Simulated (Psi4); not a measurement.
AlCl2 (SMILES [Cl][Al+][Cl]), charge +1, singlet, at a GFN2-xTB geometry (such geometries of metal compounds can be far from the true shape); CAM-B3LYP/6-31+G* run with Psi4.

The Psi4 input:
```
memory 2 GB

molecule mol {
1 1
  Al    0.000000    0.000000    0.000000
  Cl    0.000000    0.000000    1.980111
  Cl   -0.000000   -0.000000   -1.980111
}

set basis 6-31+g*
set reference rks

energy('cam-b3lyp')
print_variables()
```

Question: What does Psi4 print? Leave out banner, timings and long lists.

Answer: 
```
   => Loading Basis Set <=

    Name: 6-31+G*
    Role: ORBITAL
    Keyword: BASIS

         ---------------------------------------------------------
                                   SCF
               by Justin Turney, Rob Parrish, Andy Simmonett
                          and Daniel G. A. Smith
                              RKS Reference
         ---------------------------------------------------------

  ==> Geometry <==

    Molecular point group: d2h
    Full point group: D_inf_h

    Geometry (in Angstrom), charge = 1, multiplicity = 1:

       Center              X                  Y                   Z               Mass
    ------------   -----------------  -----------------  -----------------  -----------------
         AL           0.000000000000     0.000000000000     0.000000000000    26.981538530000
         CL           0.000000000000     0.000000000000     1.980111000000    34.968852682000
         CL           0.000000000000     0.000000000000    -1.980111000000    34.968852682000

  Running in d2h symmetry.

  Rotational constants: A = ************  B =      0.06148  C =      0.06148 [cm^-1]
  Rotational constants: A = ************  B =   1843.00599  C =   1843.00599 [MHz]
  Nuclear repulsion =  156.739917134925832

  Charge       = 1
  Multiplicity = 1
  Electrons    = 46
  Nalpha       = 23
  Nbeta        = 23

  ==> Algorithm <==

  SCF Algorithm Type is DF.
  DIIS enabled.
  MOM disabled.
  Fractional occupation disabled.
  Guess Type is SAD.
  Energy threshold   = 1.00e-06
  Density threshold  = 1.00e-06
  Integral threshold = 1.00e-12

  ==> Primary Basis <==

  Basis Set: 6-31+G*
    Blend: 6-31+G*
    Number of shells: 30
    Number of basis functions: 69
    Number of Cartesian functions: 69
    Spherical Harmonics?: false
    Max angular momentum: 2

  ==> DFT Potential <==

   => LibXC <=

    Version 7.1.2
    S. Lehtola, C. Steigemann, M. J. T. Oliveira, and M. A. L. Marques,  SoftwareX 7, 1–5 (2018) (10.1016/j.softx.2017.11.002)

   => Composite Functional: CAM-B3LYP <=

    CAM-B3LYP Hyb-GGA Exchange-Correlation Functional

    T. Yanai, D. P. Tew, and N. C. Handy,  Chem. Phys. Lett. 393, 51 (2004) (10.1016/j.cplett.2004.06.011)

    Deriv               =              1
    GGA                 =           TRUE
    Meta                =          FALSE

    Exchange Hybrid     =           TRUE
    MP2 Hybrid          =          FALSE

   => Exchange Functionals <=

    0.3500         Becke 88 [omega = 0.3300]
    0.4600   Short-range recipe for B88 functional - erf [omega = 0.3300]

   => Exact (HF) Exchange <=

    0.4600            HF,LR [omega = 0.3300]
    0.1900               HF

   => Correlation Functionals <=

    0.1900   Vosko, Wilk & Nusair (VWN5)
    0.8100   Lee, Yang & Parr

   => LibXC Density Thresholds  <==

    XC_HYB_GGA_XC_CAM_B3LYP:  1.00E-14

   => Molecular Quadrature <=

    Radial Scheme          =       TREUTLER
    Pruning Scheme         =           NONE
    Nuclear Scheme         =       TREUTLER

    Blocking Scheme        =         OCTREE
    BS radius alpha        =              1
    Pruning alpha          =              1
    Radial Points          =             75
    Spherical Points       =            302
    Total Points           =          65782
    Total Blocks           =            615
    Max Points             =            255
    Max Functions          =             64
    Weights Tolerance      =       1.00E-15

   => Loading Basis Set <=

    Name: (6-31+G* AUX)
    Role: JKFIT
    Keyword: DF_BASIS_SCF

  ==> Integral Setup <==

  SCF_SUBTYPE=INCORE selected. In-core MEM_DF algorithm will be used.
  Using in-core AOs.

  ==> MemDFJK: Density-Fitted J/K Matrices <==

    J tasked:                   Yes
    K tasked:                   Yes
    wK tasked:                  Yes
    Omega:                3.300E-01
    Algorithm:                 Core
    Schwarz Cutoff:           1E-12
    Mask sparsity (%):       3.7387
    Fitting Condition:        1E-10

   => Auxiliary Basis Set <=

  Basis Set: (6-31+G* AUX)
    Blend: HEAVY-AUG-CC-PVDZ-JKFIT
    Number of shells: 120
    Number of basis functions: 450
    Number of Cartesian functions: 450
    Spherical Harmonics?: false
    Max angular momentum: 3

  Minimum eigenvalue in the overlap matrix is 5.9749310548E-04.
  Reciprocal condition number of the overlap matrix is 1.0356444144E-04.
    Using symmetric orthogonalization.

  ==> Pre-Iterations <==

  SCF Guess: Superposition of Atomic Densities via on-the-fly atomic UHF (no occupation information).

   -------------------------
    Irrep   Nso     Nmo
   -------------------------
     Ag        20      20
     B1g        2       2
     B2g        6       6
     B3g        6       6
     Au         1       1
     B1u       16      16
     B2u        9       9
     B3u        9       9
   -------------------------
    Total      69      69
   -------------------------

  ==> Iterations <==

                           Total Energy        Delta E     RMS |[F,P]|

   @DF-RKS iter SAD: -1162.68223270254157   -1.16268e+03   0.00000e+00
   @DF-RKS iter   1: -1162.56323012340749    1.19003e-01   9.04053e-03 DIIS/ADIIS
   @DF-RKS iter   2: -1162.57139466733770   -8.16454e-03   8.63475e-03 DIIS/ADIIS
   @DF-RKS iter   3: -1162.60966370223150   -3.82690e-02   5.72340e-04 DIIS/ADIIS
   @DF-RKS iter   4: -1162.60984442885206   -1.80727e-04   1.46580e-04 DIIS/ADIIS
   @DF-RKS iter   5: -1162.60986005357631   -1.56247e-05   2.37541e-05 DIIS
   @DF-RKS iter   6: -1162.60986076451559   -7.10939e-07   2.59888e-06 DIIS
   @DF-RKS iter   7: -1162.60986078063115   -1.61156e-08   1.66290e-07 DIIS
  Energy and wave function converged.

  ==> Post-Iterations <==

   Electrons on quadrature grid:
      Ntotal   =   46.0000072482 ; deviation = 7.248e-06

    Orbital Energies [Eh]
    ---------------------

    Doubly Occupied:

[...]
    Virtual:

[...]
      16B1u    4.147833

    Final Occupation by Irrep:
             Ag   B1g   B2g   B3g    Au   B1u   B2u   B3u
    DOCC [     7,    0,    2,    2,    0,    6,    3,    3 ]
    NA   [     7,    0,    2,    2,    0,    6,    3,    3 ]
    NB   [     7,    0,    2,    2,    0,    6,    3,    3 ]

  @DF-RKS Final Energy: -1162.60986078063115

   => Energetics <=

    Nuclear Repulsion Energy =            156.7399171349258324
    One-Electron Energy =               -1908.3517654980933003
    Two-Electron Energy =                 646.3678711445463705
    DFT Exchange-Correlation Energy =     -57.3658835620101115
    Empirical Dispersion Energy =           0.0000000000000000
    VV10 Nonlocal Energy =                  0.0000000000000000
    Total Energy =                      -1162.6098607806311520

Computation Completed

Properties will be evaluated at   0.000000,   0.000000,   0.000000 [a0]

Properties computed using the SCF density matrix

 Multipole Moments:

 ------------------------------------------------------------------------------------
     Multipole            Electronic (a.u.)      Nuclear  (a.u.)        Total (a.u.)
 ------------------------------------------------------------------------------------

 L = 1.  Multiply by 2.5417464519 to convert [e a0] to [Debye]
 Dipole X            :          0.0000000            0.0000000            0.0000000
 Dipole Y            :          0.0000000            0.0000000            0.0000000
 Dipole Z            :          0.0000000            0.0000000            0.0000000
 Magnitude           :                                                    0.0000000

 ------------------------------------------------------------------------------------

  Variable Map:
  ----------------------------------------------------------------------------
[...]
  Array Variable Map:
  ----------------------------------------------------------------------------
[...]
[...]
```
